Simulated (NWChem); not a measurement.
```json
[
 {"": "A", "SMILES": "[CH3][Ga]([OH])[OH]", "formula": "CH5GaO2", "geometry optimised at": "PBE0/def2-SVP"},
 {"": "B", "SMILES": "[Al]([OH])([OH])[CH]=C", "formula": "C2H5AlO2", "geometry optimised at": "PBE0/def2-SVP"},
 {"": "C", "SMILES": "[F][Ti]([F])([SH])[SH]", "formula": "TiH2S2F2", "geometry optimised at": "PBE0/def2-SVP"},
 {"": "D", "SMILES": "O=C(C=C(O)C(F)(F)F)C(F)(F)F", "formula": "C5H2F6O2", "geometry optimised at": "PBE0/def2-SVP"}
]
```

Rank by dipole moment, lowest first, as NWChem gives it at Hartree-Fock/6-31G*. Flexible species stand in one conformer each, which need not be the lowest.

C (0.63 D), B (2.04 D), A (2.60 D), D (4.61 D)
